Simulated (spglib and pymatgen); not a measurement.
Space group Fm-3m (No. 225); a = 11.357 Å, b = 11.357 Å, c = 11.357 Å, α = 90.00°, β = 90.00°, γ = 90.00°

| atom | site | symmetry | x | y | z |
|---|---|---|---|---|---|
| Cs | 8c | -43m | 0.2500 | 0.2500 | 0.2500 |
| Na | 4b | m-3m | 0.5000 | 0.5000 | 0.5000 |
| In | 4a | m-3m | 0.0000 | 0.0000 | 0.0000 |
| Br | 24e | 4m.m | 0.0000 | 0.0000 | 0.2393 |

Q: Expand the sites to the full conventional cell.

A: 40 atoms, in fractional coordinates:

| atom | x | y | z |
|---|---|---|---|
| Cs | 0.2500 | 0.2500 | 0.2500 |
| Cs | 0.2500 | 0.2500 | 0.7500 |
| Cs | 0.2500 | 0.7500 | 0.2500 |
| Cs | 0.2500 | 0.7500 | 0.7500 |
| Cs | 0.7500 | 0.2500 | 0.2500 |
| Cs | 0.7500 | 0.2500 | 0.7500 |
| Cs | 0.7500 | 0.7500 | 0.2500 |
| Cs | 0.7500 | 0.7500 | 0.7500 |
| Na | 0.0000 | 0.0000 | 0.5000 |
| Na | 0.0000 | 0.5000 | 0.0000 |
| Na | 0.5000 | 0.0000 | 0.0000 |
| Na | 0.5000 | 0.5000 | 0.5000 |
| In | 0.0000 | 0.0000 | 0.0000 |
| In | 0.0000 | 0.5000 | 0.5000 |
| In | 0.5000 | 0.0000 | 0.5000 |
| In | 0.5000 | 0.5000 | 0.0000 |
| Br | 0.0000 | 0.0000 | 0.2393 |
| Br | 0.0000 | 0.0000 | 0.7607 |
| Br | 0.0000 | 0.2393 | 0.0000 |
| Br | 0.0000 | 0.2607 | 0.5000 |
| Br | 0.0000 | 0.5000 | 0.2607 |
| Br | 0.0000 | 0.5000 | 0.7393 |
| Br | 0.0000 | 0.7393 | 0.5000 |
| Br | 0.0000 | 0.7607 | 0.0000 |
| Br | 0.2393 | 0.0000 | 0.0000 |
| Br | 0.2393 | 0.5000 | 0.5000 |
| Br | 0.2607 | 0.0000 | 0.5000 |
| Br | 0.2607 | 0.5000 | 0.0000 |
| Br | 0.5000 | 0.0000 | 0.2607 |
| Br | 0.5000 | 0.0000 | 0.7393 |
| Br | 0.5000 | 0.2393 | 0.5000 |
| Br | 0.5000 | 0.2607 | 0.0000 |
| Br | 0.5000 | 0.5000 | 0.2393 |
| Br | 0.5000 | 0.5000 | 0.7607 |
| Br | 0.5000 | 0.7393 | 0.0000 |
| Br | 0.5000 | 0.7607 | 0.5000 |
| Br | 0.7393 | 0.0000 | 0.5000 |
| Br | 0.7393 | 0.5000 | 0.0000 |
| Br | 0.7607 | 0.0000 | 0.0000 |
| Br | 0.7607 | 0.5000 | 0.5000 |

The structure is the DFT-relaxed one (GGA, GGA+U or r2SCAN) of Materials Project entry mp-996943. By spglib and pymatgen, symprec 0.01 Å.
